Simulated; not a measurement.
A user runs the unnamed code on Si (Fd-3m, 2 atoms in the cell) and asks whether the run is sound. The aim is a self-consistent single point with DFT, PBEsol, plane waves, PAW files made with PBE.

Cell that was meant: a = 3.8219 Å, b = 3.8219 Å, c = 3.8219 Å, α = 60.00°, β = 60.00°, γ = 60.00°.

Part of the input:

Input for the unnamed code:
```yaml
    - { symbol: Si, position: [0.250000, 0.250000, 0.250000] }
    - { symbol: Si, position: [0.000000, 0.000000, 0.000000] }
basis:
  ecutwfc: 125.0
kpoints:
  mp_grid: { grid: [11, 11, 11] }
hamiltonian:
```

Log, with long lists cut:

```
   [... lines left out ...]
Space group: Fd-3m (ITA 227), of the structure as read, at distance tolerance 3.4e-5 Å
k-points: 56 of 1331
PAW frozen core: Si, regenerated for the run's functional, and the local potential with it
Initial density: superposition of atomic densities (chi_scale 0.1, normalization cell)
Initial wavefunctions: pseudopotential atomic-orbital guess
Eigensolver: davidson
Functional: x = pbesol(κ = 0.804, μ = 0.12345679012345678), c = pbesol(β = 0.046)
SCF iter   1: F=—  HF=-1242.633105 eV  |F-HF|=—  |Δ(HF+E_count)|=         —  Δρ=4.60e-2  dr2=7.16e-1  ethr=3.10e-3  ⟨swp⟩=5.8  Hψ=3561  notcnv=0
all-band conjugate gradients solve this SCF's bands
preconditioner: auto → none
SCF iter   2: F=—  HF=-1242.472918 eV  |F-HF|=—  |Δ(HF+E_count)|=   1.60e-1  Δρ=2.01e-2  dr2=1.16e-1  ethr=3.10e-3  ⟨swp⟩=2.0  Hψ=1049  notcnv=0
SCF iter   3: F=—  HF=-1242.450229 eV  |F-HF|=—  |Δ(HF+E_count)|=   2.27e-2  Δρ=1.59e-3  dr2=6.00e-4  ethr=1.45e-3  ⟨swp⟩=1.5  Hψ=495  notcnv=0
SCF iter   4: F=—  HF=-1242.450486 eV  |F-HF|=—  |Δ(HF+E_count)|=   2.58e-4  Δρ=2.06e-4  dr2=9.03e-6  ethr=7.50e-6  ⟨swp⟩=2.0  Hψ=891  notcnv=0
SCF iter   5: F=—  HF=-1242.450810 eV  |F-HF|=—  |Δ(HF+E_count)|=   3.24e-4  Δρ=1.87e-5  dr2=8.17e-8  ethr=1.25e-9  ⟨swp⟩=3.2  Hψ=1980  notcnv=0
SCF iter   6: F=-1242.450810 eV  HF=-1242.450810 eV  |F-HF|=8.24e-10  |Δ(HF+E_count)|=   8.57e-8  Δρ=2.25e-6  dr2=1.98e-9  ethr=1.02e-9  ⟨swp⟩=1.9  Hψ=1461  notcnv=0
SCF 1 converged in 6 iterations: F = -1242.450810 eV  dr2 = 1.98e-9
Free energy (F): -1242.450810 eV
Internal energy: -1242.450810 eV  (E = F + TS)
E sigma→0 (E₀):  -1242.450810 eV
Fermi energy:    6.652626 eV
--- Forces (eV/Å), atoms counted from 1 ---
  atom   1  Si     0.00000000     0.00000000    -0.00000000
  atom   2  Si     0.00000000     0.00000000    -0.00000000
--- Stress (GPa, compression-positive) ---
        3.072347       0.000000      -0.000000
        0.000000       3.072347      -0.000000
       -0.000000       0.000000       3.072347
  P = ⅓ Tr σ = 3.0723 GPa (30.723 kbar)
  The stress holds the Pulay correction. Without it, at fixed plane waves, as pw.x and ABINIT print it: P = 1.6115 GPa
```

**Question.** Is this run sound? If not, what is wrong?

**Answer.** The run is not sound. The fault is a basis or grid far too coarse for these potentials. Far below the cutoff that the potentials were made for, the basis cannot represent the orbitals near the nuclei, and energies, forces and above all the stress go wrong. To fix it, restore the cutoff that the potentials need and check convergence. The run converged in 6 iterations without an error; against the sound input the free energy rises by 267 meV/atom, the pressure goes from 1.53 to 3.07 GPa and the gap on the mesh goes from 0.457 to 0.423 eV. At a fixed set of plane waves, without the program's Pulay estimate, the pressure is 1.61 GPa against 1.52 GPa.

The sound input it was made from differs as follows (other fixes are possible):
```diff
-  ecutwfc: 125.0
+  ecutwfc: 420.0
```

With that input, the run converged in 6 iterations: free energy E − TS (on the zero of these files) -1242.9854 eV; top of the valence band (on the code's own zero) 6.32 eV; gap on the k-point mesh 0.46 eV; pressure 1.53 GPa (DFT, PBEsol, plane waves, PAW files made with PBE).

On the sound input: the starting cell comes from a database of computed structures (which also holds hypothetical and non-ambient phases and stackings), without a prior relaxation at this level. Its lattice was rescaled by a random factor within 2.5 % of one. The unnamed code's pressure includes its estimate of the finite-basis (Pulay) stress.
